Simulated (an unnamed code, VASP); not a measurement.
# Cross-check of C between VASP and the unnamed code

Wanted: the spread between two codes on one cell, functional and k mesh.

Main program and level: unnamed code; plane waves, with VASP 6.6.1 beside it; relaxation of cell and atoms at PBEsol.

The database entry behind the starting cell differs from later determinations by our own check (about 0.1 % long), so it need not match the best structure at ambient conditions.

### 1. The structure

The structure is cubic, space group Fd-3m (No. 227). The conventional cell has a = 3.572 Å, b = 3.572 Å, c = 3.572 Å, α = 90.00°, β = 90.00°, γ = 90.00°. Nearest to C lie 4 C at 1.55 Å.

### 2. The unnamed code: relaxation of cell and atoms, PBEsol

The unnamed code runs on its default PAW (the set named soft_2) files.

The relaxed volume is the usual yardstick between codes: its relative difference is about their pressure difference at one cell divided by the bulk modulus.

Contents of input.yaml:

```yaml
crystal:
  lattice:
    - [0.0, 1.785811, 1.785811]
    - [1.785811, 0.0, 1.785811]
    - [1.785811, 1.785811, 0.0]
  atoms:
    - { symbol: C, position: [0.0, 0.0, 0.0] }
    - { symbol: C, position: [0.25, 0.25, 0.25] }
hamiltonian:
  xc: pbesol
  pseudopotentials: { kind: paw }
kpoints:
  mp_grid: { grid: [14, 14, 14] }
scf:
  occupations: { method: gaussian, width: 0.03 }
relax:
  f_tol: 0.01
  max_steps: 60
  cell: { stress_tol: 0.05 }
output:
  forces: true
  stress: true
```

Started as:

```
$ dft run input.yaml --threads 4 --pin off --max-ram 9216MiB --backend cpu --events-out ev --progress --plain --runs-dir out
```

Numbers of over 12 decimals in the logs are rounded to 6 here.

Log:

```text
Engine: dft, x86_64-unknown-linux-gnu
Pseudopotentials: kind: paw
Pseudopotential: C, paw, valence charge 4, recommended cutoff 420 eV (normal), C.paw
Functional definition: PBEsol
  exchange = pbesol_x
  correlation = pbesol_c
Crystal: 2 atoms, lattice volume = 11.390 Å³
Basis set: ecut = 420 eV, 229 PW (Γ), exchange–correlation on 36×36×36 points (8 copies of the dense FFT grid, shifted against one another)
Bands: 8, of which v1, the nominal top of the filled ones, is band 4 counted from 1 (3 counted from 0)
Symmetry: 48 space group operations
Space group: Fd-3m (ITA 227), of the structure as read, at distance tolerance 2.2e-5 Å
k-points: 104 of 2744
Non-local potential: C, projectors of the file, l = 0: 2, l = 1: 2, l = 2: 1
PAW form: soft (Blöchl's): semilocal exchange-correlation on the pseudo side does not see the compensation charge
PAW frozen core: C, regenerated for the run's functional, and the local potential with it (the file was generated under x = pbe(κ = 0.804, μ = 0.219515), c = pbe(β = 0.066725))
PAW one-centre angular grid: C, 110 points (default); XC on 64 Gauss nodes
Initial density: superposition of atomic densities (neutral atoms: chi_scale 0, normalization atom), corrected by the library's trained network
Initial wavefunctions: pseudopotential atomic-orbital guess
Functional: x = pbesol(κ = 0.804, μ = 0.123457), c = pbesol(β = 0.046)
SCF iter   1: F=—  HF=-493.333119 eV  |F-HF|=—  |Δ(HF+E_count)|=         —  Δρ=5.18e-3  dr2=2.53e-3  ethr=1.77e-3  ⟨swp⟩=5.0  Hψ=5432  notcnv=0
preconditioner: auto → none  [insulator: Δε(μ)=3.978 eV  Ē_g=19.520 eV  σ=0.030 eV  W_gap=1.00  n_scr=0 (ndim 8)  ℏωp=31.1 eV  f_vac=0.000  D(μ)=0.00/eV (n_scr^D=0)  ε∞_Penn≈3.5]
SCF iter   2: F=—  HF=-493.332487 eV  |F-HF|=—  |Δ(HF+E_count)|=   6.31e-4  Δρ=2.08e-3  dr2=4.03e-4  ethr=3.17e-5  ⟨swp⟩=1.3  Hψ=1716  notcnv=0
SCF iter   3: F=—  HF=-493.332417 eV  |F-HF|=—  |Δ(HF+E_count)|=   7.03e-5  Δρ=2.03e-4  dr2=2.40e-6  ethr=5.04e-6  ⟨swp⟩=2.0  Hψ=1248  notcnv=0
SCF iter   4: F=—  HF=-493.332420 eV  |F-HF|=—  |Δ(HF+E_count)|=   2.93e-6  Δρ=3.28e-5  dr2=7.91e-8  ethr=3.00e-8  ⟨swp⟩=2.0  Hψ=1248  notcnv=0
iter 5 did not close the SCF: its close was put off for the readings that it lacked (scf_convergence_deferred on its scf_iter line)
SCF iter   5: F=-493.332420 eV  HF=-493.332420 eV  |F-HF|=2.27e-10  |Δ(HF+E_count)|=   3.08e-8  Δρ=3.70e-6  dr2=6.57e-10  ethr=9.89e-10  ⟨swp⟩=2.1  Hψ=1257  notcnv=0
SCF iter   6: F=-493.332420 eV  HF=-493.332420 eV  |F-HF|=3.41e-13  |Δ(HF+E_count)|=  1.60e-10  Δρ=3.88e-8  dr2=3.08e-14  ethr=8.21e-12  ⟨swp⟩=1.0  Hψ=2532  notcnv=0
SCF 1 converged in 6 iterations: F = -493.332420 eV  dr2 = 3.08e-14
  greatest PAW one-centre occupation: 0.641 electrons in one spin orbital (limit 2), on the C atom at site 1 (counted from 0), in its partial waves of l = 0
relax step   1: F+E_penalty+E_count = -493.33241997 eV  Δ(F+E_penalty+E_count) = +0.000e0 eV  max|allowed force component| = 1.850e-17 eV/Å  Δτ_max = 0.0000 Å  P = -6.564 GPa  Ω = 11.390 Å³  (6 SCF iters, dr2 threshold 1.00e-7 eV, accepted)
[...]
relax step   2: F+E_penalty+E_count = -493.33602925 eV  Δ(F+E_penalty+E_count) = -3.609e-3 eV  max|allowed force component| = 1.712e-16 eV/Å  Δτ_max = 0.0000 Å  P = -2.527 GPa  Ω = 11.287 Å³  energy of the carried Pulay correction = +6.713e-4 eV  (6 SCF iters, dr2 threshold 2.00e-7 eV, accepted)
[...]
relax step   3: F+E_penalty+E_count = -493.33694131 eV  Δ(F+E_penalty+E_count) = -9.121e-4 eV  max|allowed force component| = 1.342e-16 eV/Å  Δτ_max = 0.0000 Å  P = +0.047 GPa  Ω = 11.223 Å³  energy of the carried Pulay correction = +1.088e-3 eV  (6 SCF iters, dr2 threshold 2.00e-7 eV, accepted)
[...]
relax step   4: F+E_penalty+E_count = -493.33587929 eV  Δ(F+E_penalty+E_count) = +1.062e-3 eV  max|allowed force component| = 1.156e-16 eV/Å  Δτ_max = 0.0000 Å  P = -0.110 GPa  Ω = 11.223 Å³  stress off target by 1.10e-1 GPa  SCF on the basis re-selected at this cell (its energy is not comparable with the rows above)  (8 SCF iters)
[...]
relax step   5: F+E_penalty+E_count = -493.33589782 eV  Δ(F+E_penalty+E_count) = -1.853e-5 eV  max|allowed force component| = 3.701e-16 eV/Å  Δτ_max = 0.0000 Å  P = -0.000 GPa  Ω = 11.221 Å³  energy of the carried Pulay correction = +1.760e-5 eV  (7 SCF iters, accepted)
[...]
relax step   6: F+E_penalty+E_count = -493.33589782 eV  Δ(F+E_penalty+E_count) = -5.684e-14 eV  max|allowed force component| = 2.070e-16 eV/Å  Δτ_max = 0.0000 Å  P = -0.001 GPa  Ω = 11.221 Å³  stress off target by 9.31e-4 GPa  SCF on the basis re-selected at this cell (its energy is not comparable with the rows above)  (7 SCF iters)
basis re-selected at this cell: Δ(F+E_penalty+E_count) = -5.684e-14 eV, ΔP = -0.001 GPa vs the last step (what re-selecting the basis moved, of the pressure what is left beyond the Pulay correction that the steps carried, after the strain that the cell walked since its last selection, with what the two solves' SCF thresholds leave and, on support functions, any second-order correction that the steps lacked; it is no  [...]
SCF converged after 7 iterations
Free energy (F): -493.335898 eV
Harris-Foulkes:  -493.335898 eV  (|F-HF|=5.68e-14)
Internal energy: -493.335898 eV  (E = F + TS)
E sigma→0 (E₀):  -493.335898 eV
Fermi energy:    15.505029 eV
--- Per-component energies (eV) ---
  E_band       = 35.320093
  E_kinetic    = 184.675903
  E_local      = -120.849036  (includes V_loc(G=0)·N_el)
  E_nonlocal   = 53.509471
  E_hartree    = 26.157952
  E_xc         = -96.919097
  E_vxc        = -120.694616  (∫ρ·V_xc dr)
  E_paw        = -190.725299  (= ΣΔE_a)
  E_vpaw       = -13.637550  (= ΣTr[D̂ρ^β])
  E_aug_tail   = 0.000017  (compensation charges beyond the density's cutoff)
  E_ewald      = -349.228011
  E_core_change = 0.042201  (= ΣΔE_core)
  E_smearing   = -0.000000  (= −TS)
  E_closure    = 0.000000  (closes the sum)
  Σ components = -493.335898   (vs F -493.335898, Δ=0.00e0)
--- Forces (eV/Å), atoms counted from 1 ---
  atom   1  C     -0.00000000     0.00000000    -0.00000000
  atom   2  C      0.00000000     0.00000000     0.00000000
  max |Σ_I F_I| component: 5.55e-17 eV/Å
--- Stress (GPa, compression-positive) ---
       -0.000931      -0.000000      -0.000000
       -0.000000      -0.000931      -0.000000
        0.000000      -0.000000      -0.000931
  P = ⅓ Tr σ = -0.0009 GPa (-0.009 kbar)
--- Relaxed structure (4 steps of the walk, 4 accepted, 2 SCFs on fresh bases) ---
  F+E_penalty+E_count = -493.33589782 eV   max|allowed force component| = 2.070e-16 eV/Å   (the final SCF, on the basis selected at the relaxed cell)
  cell:  # Å, volume = 11.2207 Å³
    - [0, 1.776902, 1.776902]
    - [1.776902, 0, 1.776902]
    - [1.776902, 1.776902, 0]
  atoms:
    - { symbol: C, position: [0, 0, 0] }
    - { symbol: C, position: [0.25, 0.25, 0.25] }
```

Run time: 1.2 s. Hardware: 4 threads of Intel Xeon Platinum 8488C (Sapphire Rapids), shared host; peak memory 0.36 GiB.

### 3. VASP: relaxation of cell and atoms, PBEsol

The same cell, functional, mesh and smearing now go to VASP, with its own data sets and cutoff.

Lines of VASP's logs that name or quote its potential files are left out.

Contents of INCAR:

```
SYSTEM = C
PREC = Accurate
ENCUT = 520
EDIFF = 1E-07
NELM = 100
ISMEAR = 0
SIGMA = 0.03
LREAL = .FALSE.
ALGO = Normal
GGA = PS
NBANDS = 10
LORBIT = 11
LWAVE = .FALSE.
LCHARG = .FALSE.
KPAR = 2
IBRION = 2
NSW = 50
ISIF = 3
EDIFFG = -0.002
```

Contents of POSCAR:

```
C
1.0
    0.0000000000      1.7858110000      1.7858110000
    1.7858110000      0.0000000000      1.7858110000
    1.7858110000      1.7858110000      0.0000000000
C
2
Direct
    0.0000000000      0.0000000000      0.0000000000
    0.2500000000      0.2500000000      0.2500000000
```

Contents of KPOINTS:

```
Automatic mesh
0
Gamma
14 14 14
0 0 0
```

The projector-augmented-wave data sets are C (PBE family, release 64).

Started as:

```
$ mpirun -np 2 vasp_std
```

Log:

```text
[banner, memory and clock lines left out]
running    2 mpi-ranks, on    1 nodes
 distrk:  each k-point on    1 cores,    2 groups
 distr:  one band on    1 cores,    1 groups

 POSCAR found type information on POSCAR C
 POSCAR found :  1 types and       2 ions
|                                                                             |
|               ----> ADVICE to this user running VASP <----                  |
|                                                                             |
|     You enforced a specific xc type in the INCAR file but a different       |
|     [... a line on the potential file left out ...]
|     I HOPE YOU KNOW WHAT YOU ARE DOING!                                     |
|                                                                             |

 LDA part: xc-table for (Slater+PW92), standard interpolation
 POSCAR, INCAR and KPOINTS ok, starting setup
 FFT: planning ... GRIDC
 FFT: planning ... GRID_SOFT
 FFT: planning ... GRID
 WAVECAR not read
 entering main loop
       N       E                     dE             d eps       ncg     rms          rms(c)
DAV:   1    -0.149318639603E+01   -0.14932E+01   -0.48928E+03  2162   0.791E+02
DAV:   2    -0.195882877917E+02   -0.18095E+02   -0.17504E+02  2774   0.122E+02
DAV:   3    -0.199017193047E+02   -0.31343E+00   -0.31285E+00  2464   0.132E+01
DAV:   4    -0.199023224178E+02   -0.60311E-03   -0.60306E-03  2264   0.678E-01
DAV:   5    -0.199023232097E+02   -0.79189E-06   -0.79186E-06  2364   0.235E-02    0.556E+00
DAV:   6    -0.194165319020E+02    0.48579E+00   -0.26669E-01  2176   0.379E+00    0.328E+00
DAV:   7    -0.192470364137E+02    0.16950E+00   -0.31735E-01  2250   0.418E+00    0.683E-01
DAV:   8    -0.192475249649E+02   -0.48855E-03   -0.66366E-03  2192   0.691E-01    0.285E-02
DAV:   9    -0.192475408429E+02   -0.15878E-04   -0.15860E-05  2530   0.381E-02    0.205E-02
DAV:  10    -0.192475486203E+02   -0.77775E-05   -0.34539E-06  2210   0.178E-02    0.419E-03
DAV:  11    -0.192475484767E+02    0.14358E-06   -0.69736E-08  2544   0.248E-03    0.494E-04
DAV:  12    -0.192475484606E+02    0.16171E-07   -0.28075E-09  1124   0.575E-04
   1 F= -.19247548E+02 E0= -.19247548E+02  d E =-.192475E+02
 curvature:   0.00 expect dE= 0.000E+00 dE for cont linesearch  0.000E+00
 trial: gam= 0.00000 g(F)=  0.934E-48 g(S)=  0.112E-01 ort = 0.000E+00 (trialstep = 0.100E+01)
 search vector abs. value=  0.112E-01
 bond charge predicted
       N       E                     dE             d eps       ncg     rms          rms(c)
DAV:   1    -0.192498286196E+02   -0.22801E-02   -0.22714E-01  2244   0.423E+00    0.436E-01
DAV:   2    -0.192470919787E+02    0.27366E-02   -0.28812E-03  2248   0.455E-01    0.240E-01
DAV:   3    -0.192459952209E+02    0.10968E-02   -0.18878E-03  2220   0.318E-01    0.361E-02
DAV:   4    -0.192459943574E+02    0.86345E-06   -0.22413E-05  2226   0.455E-02    0.296E-02
DAV:   5    -0.192459917977E+02    0.25597E-05   -0.88553E-07  2182   0.104E-02    0.279E-03
DAV:   6    -0.192459919959E+02   -0.19823E-06   -0.23560E-08  1154   0.161E-03    0.123E-03
DAV:   7    -0.192459919621E+02    0.33778E-07   -0.30082E-09  1064   0.543E-04
   2 F= -.19245992E+02 E0= -.19245992E+02  d E =0.155650E-02
 trial-energy change:    0.001556  1 .order    0.001655   -0.011200    0.014510
 step:   0.4413(harm=  0.4356)  dis= 0.00000  next Energy=   -19.250028 (dE=-0.248E-02)
 bond charge predicted
       N       E                     dE             d eps       ncg     rms          rms(c)
DAV:   1    -0.192512442158E+02   -0.52522E-02   -0.70214E-02  2232   0.233E+00    0.242E-01
DAV:   2    -0.192503901793E+02    0.85404E-03   -0.88095E-04  2240   0.250E-01    0.133E-01
DAV:   3    -0.192500459733E+02    0.34421E-03   -0.58540E-04  2214   0.177E-01    0.194E-02
DAV:   4    -0.192500452318E+02    0.74147E-06   -0.72095E-06  2228   0.257E-02    0.160E-02
DAV:   5    -0.192500433389E+02    0.18929E-05   -0.27603E-07  2202   0.578E-03    0.167E-03
DAV:   6    -0.192500431837E+02    0.15520E-06   -0.79369E-09  1084   0.967E-04    0.703E-04
DAV:   7    -0.192500431923E+02   -0.85644E-08   -0.92878E-10  1048   0.299E-04
   3 F= -.19250043E+02 E0= -.19250043E+02  d E =-.249473E-02
 curvature:  -0.22 expect dE=-0.177E-07 dE for cont linesearch -0.177E-07
 trial: gam=-0.00269 g(F)=  0.149E-46 g(S)=  0.814E-07 ort = 0.302E-04 (trialstep = 0.888E+00)
 search vector abs. value=  0.101E-09
 reached required accuracy - stopping structural energy minimisation
```

From OUTCAR (step 3):

```text
ion  position               nearest neighbor table
   1  0.000  0.000  0.000-   2 1.55   2 1.55   2 1.55   2 1.55
   2  0.250  0.250  0.250-   1 1.55   1 1.55   1 1.55   1 1.55

  LATTYP: Found a face centered cubic cell.
 ALAT       =     3.5716220000

 Subroutine GETGRP returns: Found 48 space group operations
 (whereof 24 operations were pure point group operations)

The static configuration has the point symmetry T_d .
 The point group associated with its full space group is O_h .

 Found    104 irreducible k-points:

   k-points           NKPTS =    104   k-points in BZ     NKDIM =    104   number of bands    NBANDS=     10

   dimension x,y,z NGX =    20 NGY =   20 NGZ =   20
   dimension x,y,z NGXF=    40 NGYF=   40 NGZF=   40

   ENCUT  =  520.0 eV  38.22 Ry    6.18 a.u.   4.70  4.70  4.70*2*pi/ulx,y,z

   NELECT =       8.0000    total number of electrons

 k-points in reciprocal lattice and weights: Automatic mesh
   0.00000000  0.00000000  0.00000000       0.000
   0.07142857  0.00000000  0.00000000       0.003
   0.14285714  0.00000000  0.00000000       0.003
   0.21428571  0.00000000  0.00000000       0.003
   0.28571429  0.00000000  0.00000000       0.003
   0.35714286  0.00000000  0.00000000       0.003
   0.42857143  0.00000000  0.00000000       0.003
   0.50000000  0.00000000  0.00000000       0.001
   0.07142857  0.07142857  0.00000000       0.002
[...]
-0.28571429  0.42857143  0.21428571       0.009
  -0.28571429  0.50000000  0.21428571       0.004

 average (electrostatic) potential at core
       1 -45.3591       2 -45.3591

 E-fermi :  10.0087

 k-point     1 :       0.0000    0.0000    0.0000
  band No.  band energies     occupation
      1     -11.8039      2.00000
      2       9.8324      2.00000
      3       9.8324      2.00000
      4       9.8324      2.00000
      5      15.3950      0.00000
      6      15.3950      0.00000
      7      15.3950      0.00000
      8      23.3950      0.00000
      9      28.8994      0.00000
    ...

 k-point     2 :       0.0714    0.0000    0.0000
  band No.  band energies     occupation
      1     -11.6613      2.00000
      2       8.8855      2.00000
      3       9.5847      2.00000
      4       9.5847      2.00000
      5      15.7186      0.00000
      6      15.7186      0.00000
      7      15.9634      0.00000
      8      23.5045      0.00000
      9      29.1450      0.00000
    ...

 k-point     3 :       0.1429    0.0000    0.0000
  band No.  band energies     occupation
      1     -11.2348      2.00000
      2       6.8185      2.00000
      3       9.0098      2.00000
      4       9.0098      2.00000
      5      16.4744      0.00000
      6      16.4744      0.00000
      7      16.9467      0.00000
      8      23.8213      0.00000
      9      29.7177      0.00000
    ...

  Total       -0.0010603     -0.0010603     -0.0010603      0.0000000      0.0000000      0.0000000
  in kB       -0.1510289     -0.1510289     -0.1510289      0.0000000      0.0000000      0.0000000
  external PRESSURE =      -0.1510289 kB  Pullay stress =       0.0000000 kB

  energy-cutoff  :      520.00
  volume of cell :       11.25
      direct lattice vectors                 reciprocal lattice vectors
    -0.000000000  1.778332546  1.778332546    -0.281162261  0.281162261  0.281162261
     1.778332546 -0.000000000  1.778332546     0.281162261 -0.281162261  0.281162261
     1.778332546  1.778332546 -0.000000000     0.281162261  0.281162261 -0.281162261

 POSITION                                       TOTAL-FORCE (eV/Angst)
 -----------------------------------------------------------------------------------
     -0.00000      0.00000      0.00000        -0.000000     -0.000000     -0.000000
      0.88917      0.88917      0.88917         0.000000      0.000000      0.000000
 -----------------------------------------------------------------------------------
    total drift:                                0.000000      0.000000      0.000000

  FREE ENERGIE OF THE ION-ELECTRON SYSTEM (eV)
  ---------------------------------------------------
  free  energy   TOTEN  =       -19.2500431923 eV

  energy  without entropy=      -19.2500431923  energy(sigma->0) =      -19.25004319

 reached required accuracy - stopping structural energy minimisation

 total charge
# of ion       s       p       d       tot
------------------------------------------
    1        0.825   1.751   0.000   2.576
    2        0.825   1.751   0.000   2.576
--------------------------------------------------
tot          1.650   3.503   0.000   5.153

[... 3 further parts left out ...]
```

CONTCAR:

```
C
   1.00000000000000
    -0.0000000000000000    1.7783325460223149    1.7783325460223149
     1.7783325460223149   -0.0000000000000000    1.7783325460223149
     1.7783325460223149    1.7783325460223149   -0.0000000000000000
  C
     2
Direct
     0.0000000000000000    0.0000000000000000    0.0000000000000000
     0.2500000000000000    0.2500000000000000    0.2500000000000000
```

### 4. Side by side

Known differences besides the PAW data sets themselves: both relaxations stop at a tolerance, which leaves soft axes loose, and VASP keeps its plane-wave basis; the cutoff is 420 eV in the unnamed code and 520 eV in VASP; the unnamed code makes its cores anew for this functional, VASP keeps those of its PBE data sets; VASP leaves aspherical gradient terms in its spheres out (LASPH is not set), the unnamed code keeps them; the unnamed code adds a Pulay correction to the stress that steers its cell, VASP none. Total energies have different zeros and are not compared.

Both answers:

```csv
quantity,unnamed code,VASP,difference
volume (Å³),11.22,11.25,-0.24 %
"edge a after relaxation, in the typed setting (Å)",2.513,2.515,-0.08 %
```

The walks stopped with 0.00 GPa left in the unnamed code and -0.02 GPa in VASP; each walk ends within a tolerance, so the volume difference is uncertain by about these residues over the bulk modulus, most in soft cells.

### 5. Summary of results

```
difference in volume (relaxation of cell and atoms, PBEsol) : -0.24 %
```

The difference in volume is -0.24 % (relaxation of cell and atoms, PBEsol), within the 1.2 % picked in this series as the mark of a large difference, as far as the stopping tolerances let one tell. Differences of this kind measure data sets and numerical settings, not the functional's error against experiment.

[Lines on the potential files, build, host, timing and source positions are cut from VASP's logs without a mark.]

[Logs are printed without paths, hosts, clocks, repeated set-up lines and the standing remarks that a program may print on its own settings, such as how far it seeks lower states.]

[Hosts, paths, dates, database ids (printed as entryN), source tags and the programs' standing remarks are cut or masked in the printed files.]
